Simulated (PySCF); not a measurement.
Computed shifts of a molecule CH6O3Si2, HF/pcSseg-1 run with PySCF, GIAO, gas phase, atoms alike by connectivity averaged where their shifts nearly agree, in ppm (number of nuclei): ¹³C: 254.3 (1). ²⁹Si: -16.8 (1), -74.0 (1). ¹H: 11.96 (1), 6.41 (1), 4.82 (1), 4.06 (1), 3.79 (1), 2.70 (1). References: ¹⁷O against H2O (σ = 333.0 ppm); ¹³C against TMS (σ = 192.6 ppm); ²⁹Si against TMS (σ = 393.8 ppm); ¹H against TMS (σ = 31.99 ppm), references at their B3LYP-D3(BJ)/def2-TZVP geometries, non-relativistic. Geometry optimised at B3LYP-D3(BJ)/def2-SVP. The values are those of a single conformer.

**Question.** Identify the compound among the candidates.
A) O=C([SiH2]O)[SiH2]O
B) O=C[Si@H](O)[SiH2]O
C) O=C[SiH2][SiH](O)O
D) C[Si@H]1O[Si@@H](O)O1

**Answer.** C, O=C[SiH2][SiH](O)O
